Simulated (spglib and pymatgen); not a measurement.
# Mg$_{2}$TiO$_{4}$: a form to analyse

Consider the following.

```
Mg2TiO4
1.0
    5.98006     0.00000     0.00000
    0.00000     5.98006     0.00000
    0.00000     0.00000     8.39823
Mg Ti O
8 4 16
Direct
  0.00000   0.24762   0.00000
  0.75238   0.00000   0.25000
  0.00000   0.75238   0.50000
  0.24762   0.00000   0.75000
  0.25214   0.25214   0.37500
  0.74786   0.25214   0.62500
  0.74786   0.74786   0.87500
  0.25214   0.74786   0.12500
  0.23705   0.50000   0.75000
  0.50000   0.23705   0.00000
  0.76295   0.50000   0.25000
  0.50000   0.76295   0.50000
  0.02621   0.26216   0.75250
  0.73784   0.02621   0.00250
  0.97379   0.73784   0.25250
  0.26216   0.97379   0.50250
  0.02621   0.73784   0.74750
  0.73784   0.97379   0.49750
  0.97379   0.26216   0.24750
  0.26216   0.02621   0.99750
  0.26047   0.48283   0.98377
  0.51717   0.26047   0.23377
  0.73953   0.51717   0.48377
  0.48283   0.73953   0.73377
  0.26047   0.51717   0.51623
  0.51717   0.73953   0.26623
  0.73953   0.48283   0.01623
  0.48283   0.26047   0.76623
```

Question: Find the space group, the conventional cell and the occupied Wyckoff positions.

Answer: Tetragonal, point group 422, Pearson symbol tP28; the primitive cell holds 28 atoms. Sites, in one of the equivalent choices of origin:

Space group P4₁22 (No. 91); a = 5.9801 Å, b = 5.9801 Å, c = 8.3982 Å, α = 90.00°, β = 90.00°, γ = 90.00°

```
atom  site  symmetry       x       y       z
----  ----  --------  ------  ------  ------
Mg      4a       .2.  0.0000  0.2476  0.0000
Mg      4c       ..2  0.2521  0.2521  0.3750
Ti      4b       .2.  0.5000  0.7630  0.5000
O       8d         1  0.7378  0.0262  0.0025
O       8d         1  0.5172  0.2605  0.2338
```

Structure: Materials Project mp-757031, relaxed with DFT. Analysis: spglib and pymatgen, 0.01 Å.
